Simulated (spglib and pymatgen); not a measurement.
**TmBO₃: a form to analyse**

An unreduced description of a crystal follows.

```yaml
crystal:
  lattice:
    - [0.00000, 3.26470, -2.10376]
    - [8.47066, 3.26470, -2.10376]
    - [-8.47066, 0.00000, -4.20752]
  atoms:
    - { symbol: B, position: [0.87534, 0.33349, 0.95329] }
    - { symbol: B, position: [0.17994, 0.56529, 0.68509] }
    - { symbol: O, position: [0.31177, 0.50998, 0.77821] }
    - { symbol: O, position: [0.23869, 0.34466, 0.46446] }
    - { symbol: O, position: [0.41973, 0.95098, 0.57078] }
    - { symbol: O, position: [0.77761, 0.35470, 0.12293] }
    - { symbol: O, position: [0.01491, 0.80684, 0.77821] }
    - { symbol: O, position: [0.48075, 0.65156, 0.12293] }
    - { symbol: Tm, position: [0.96187, 0.51516, 0.38496] }
    - { symbol: Tm, position: [0.46187, 0.01516, 0.38496] }
```

### Question
Find the space group, the conventional cell and the occupied Wyckoff positions.

### Answer
Orthorhombic, point group mm2, Pearson symbol oS20; the primitive cell holds 10 atoms. Sites, in one of the equivalent choices of origin:

Space group Ama2 (No. 40); a = 8.471 Å, b = 6.529 Å, c = 4.208 Å, α = 90.00°, β = 90.00°, γ = 90.00°

| atom | site | symmetry | x | y | z |
|---|---|---|---|---|---|
| Tm | 4a | ..2 | 0.0000 | 0.0000 | 0.0642 |
| B | 4b | m.. | 0.2500 | 0.3659 | 0.1299 |
| O | 8c | 1 | 0.6016 | 0.1724 | 0.4986 |
| O | 4b | m.. | 0.2500 | 0.4468 | 0.4315 |

Structure: Materials Project mp-760484, relaxed with DFT. Worked out with spglib and pymatgen to 0.01 Å.
